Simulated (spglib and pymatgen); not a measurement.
A powder of Cs2NaYI6 is cubic.

Simulated powder pattern, Mo Kα, λ = 0.71073 Å (kinematic, ideal powder, no thermal factors, no anomalous dispersion; the 18 strongest lines at most, above 1 %, up to 2θ = 45°):

```
2θ (°)  I/Imax (%)
------  ----------
5.69           5.3
9.30           4.7
11.40          100
13.17           83
18.66           66
21.92           53
22.91           25
26.52           12
28.94           23
29.71           34
32.62           25
34.66           18
37.85          7.7
39.65           17
40.24           15
42.52           10
44.17          5.7
44.70          8.5
```

Question: What lattice and cell parameters give these lines?

Answer: Centring F, a = 12.3966 Å, b = 12.3966 Å, c = 12.3966 Å, α = 90.00°, β = 90.00°, γ = 90.00°. Lines: 5.69° (111), 9.30° (220), 11.40° (222), 13.17° (400), 18.66° (440), 21.92° (622), 22.91° (444), 26.52° (800), 28.94° (662), 29.71° (840), 32.62° (844), 34.66° (10 2 2)+(666), 37.85° (880), 39.65° (10 6 2), 40.24° (884)+(12 0 0), 42.52° (12 4 0), 44.17° (10 6 6), 44.70° (12 4 4). The structure behind the pattern has space group Fm-3m (No. 225); the lines alone need not fix it.

Coordinates from mp-1112137 of the Materials Project (computed, not measured). Analysis: spglib and pymatgen, 0.01 Å.
